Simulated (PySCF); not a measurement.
PySCF input:

```python
from pyscf import gto, scf, dft

mol = gto.M(
    atom='''
    Ge   -1.07623954   -0.33385823    0.28248897
    F    -1.65312150    1.36401441   -0.11715138
    Br    1.44717150   -0.01985350   -0.19308514
    H    -1.33324393   -0.89779389   -1.22730481
    ''',
    basis='def2-tzvpd',
    charge=-1,
    spin=0,
    verbose=4,
)

mf = dft.RKS(mol, xc='tpss').density_fit(auxbasis='def2-universal-jkfit')
mf.grids.level = 3
mf.conv_tol = 1e-9
mf.max_cycle = 100
mf.max_memory = 1500
mf.kernel()
if not mf.converged:
    mf = mf.newton()
    mf.kernel(mf.make_rdm1())
mf.analyze()
```

### Question
Predict the final energy.

### Answer
-4751.68191 Eh (TPSS/def2-TZVPD).

It need not be the lowest isomer of its formula. Whether it binds its extra electron was not tested at this geometry.
